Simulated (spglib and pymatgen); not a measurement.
Space group Fm-3m (No. 225); a = 11.198 Å, b = 11.198 Å, c = 11.198 Å, α = 90.00°, β = 90.00°, γ = 90.00°

```csv
atom,site,symmetry,x,y,z
Mg,24e,4m.m,0.0000,0.0000,0.2957
Si,24d,m.mm,0.0000,0.2500,0.2500
Si,4a,m-3m,0.0000,0.0000,0.0000
Ni,32f,.3m,0.3316,0.3316,0.3316
Ni,32f,.3m,0.1180,0.1180,0.1180
```

List the strongest reflections for Cu Kα radiation (λ = 1.54184 Å).

Simulated powder pattern, Cu Kα, λ = 1.54184 Å (kinematic, ideal powder, no thermal factors, no anomalous dispersion; the 30 strongest lines at most, above 1 %, up to 2θ = 90°):

```
2θ (°)  d (Å)  I/Imax (%)             hkl
------  -----  ----------  --------------
13.70   6.465          32           (111)
15.83   5.599          36           (200)
22.46   3.959         5.3           (220)
31.97   2.800          31           (400)
35.86   2.504         3.2           (420)
39.42   2.286          10           (422)
41.92   2.155          73     (511)+(333)
45.84   1.980         100           (440)
48.07   1.893          48           (531)
48.79   1.866          11     (600)+(442)
51.62   1.771          14           (620)
53.67   1.708          23           (533)
54.34   1.688         9.6           (622)
56.97   1.616         3.3           (444)
58.90   1.568         2.9     (711)+(551)
62.02   1.496         1.6           (642)
63.85   1.458         2.7     (731)+(553)
66.84   1.400         3.9           (800)
69.18   1.358         1.3           (820)
71.49   1.320          13     (660)+(822)
73.20   1.293         9.1     (555)+(751)
77.69   1.229          14     (753)+(911)
78.24   1.222         3.5           (842)
80.45   1.194         2.9           (664)
82.10   1.174          15           (931)
84.83   1.143          14           (844)
86.47   1.125          21     (933)+(771)
87.01   1.120         6.2  (860)+(10 0 0)
```

The structure is the DFT-relaxed one (GGA, GGA+U or r2SCAN) of Materials Project entry mp-570457. Analysis: spglib and pymatgen, 0.01 Å.
